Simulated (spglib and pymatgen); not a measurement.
# Na₂Ta₄O₁₁: a form to analyse

Space group R-3c, hexagonal axes (No. 167); a = 6.2181 Å, b = 6.2181 Å, c = 36.7037 Å, α = 90.00°, β = 90.00°, γ = 120.00°

```tsv
atom	site	symmetry	x	y	z
Na	12c	3.	0.0000	0.0000	0.1654
Ta	18e	.2	0.3632	0.3632	0.2500
Ta	6b	-3.	0.0000	0.0000	0.0000
O	36f	1	0.0313	0.2777	0.0306
O	18e	.2	0.2481	0.2481	0.7500
O	12c	3.	0.0000	0.0000	0.0940
```

Task: With the formal charges Na +1, Ta +5, O -2, give the electrostatic site potentials and the Ewald energy per formula unit.

Result: Ewald energy -815.11 eV per Na2Ta4O11 (-78646 kJ/mol). Potentials: Na (12c) -15.32 V, Ta (18e) -51.33 V, Ta (6b) -52.20 V, O (36f) 24.83 V, O (18e) 25.99 V, O (12c) 28.69 V (zero of potential: the cell average). This is the point-charge term alone, without repulsion, polarisation or covalency.

Coordinates from mp-3285 of the Materials Project (computed, not measured). Analysis: spglib and pymatgen, 0.01 Å.
